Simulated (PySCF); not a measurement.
Gas-phase reaction: i-Si₄H₁₀ + 6 C₃H₆ (cyclic) = 4 (CH₃)₃SiH + 3 C₂H₂ (acetylene)

Energies from PySCF, thermal terms from the rigid-rotor harmonic-oscillator model, ideal gas at 1 bar. † marks an energy on the PBE0/def2-TZVP geometry and frequencies; other levels use their own. 6-31G* has spherical d functions here. All species are closed-shell singlets. B3LYP is the form with VWN-RPA correlation.

B3LYP/6-31G* gives ΔH°(298 K) = -227 kJ.

### Question
What do LDA/def2-TZVP†, ωB97X-V/def2-TZVP†, ωB97M-V/def2-TZVP† give?

### Answer
LDA/def2-TZVP†: -143 kJ; ωB97X-V/def2-TZVP†: -261 kJ; ωB97M-V/def2-TZVP†: -352 kJ. For scale, ΔH°(298 K) is -227 kJ at this level, -352 kJ at ωB97M-V/def2-TZVP†, and runs from -387 to -109 kJ over the 17 levels computed († marks an energy on the PBE0/def2-TZVP geometry).
